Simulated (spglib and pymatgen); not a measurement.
Simulated powder pattern, Cu Kα1, λ = 1.54056 Å (kinematic, ideal powder, no thermal factors, no anomalous dispersion; the 14 strongest lines at most, above 1 %, up to 2θ = 90°):

```
2θ (°)  I/Imax (%)
------  ----------
27.66           18
28.95           25
29.54          100
32.99           79
34.09           82
41.83           26
45.74           77
48.09           38
50.51           30
52.83           28
53.92           31
56.91           28
60.26           31
77.65           22
```

Question: To which candidate does the pattern belong?
A) MgSe, Fm-3m (No. 225), a = b = c = 5.4675 Å, α = β = γ = 90.00°
B) CuSe2, Pa-3 (No. 205), a = b = c = 6.1343 Å, α = β = γ = 90.00°
C) ZnSe, F-43m (No. 216), a = b = c = 5.6649 Å, α = β = γ = 90.00°
D) CuSe2, Pnnm (No. 58), a = 5.0263 Å, b = 6.1643 Å, c = 3.7808 Å, α = β = γ = 90.00°

Answer: D, CuSe2, Pnnm (No. 58), a = 5.0263 Å, b = 6.1643 Å, c = 3.7808 Å, α = β = γ = 90.00°

Other candidates: CuSe2, DFT-relaxed, Materials Project mp-2280; MgSe, DFT-relaxed, Materials Project mp-10760; ZnSe, DFT-relaxed, Materials Project mp-1190.

Coordinates from mp-2000 of the Materials Project (computed, not measured). By spglib and pymatgen, symprec 0.01 Å.
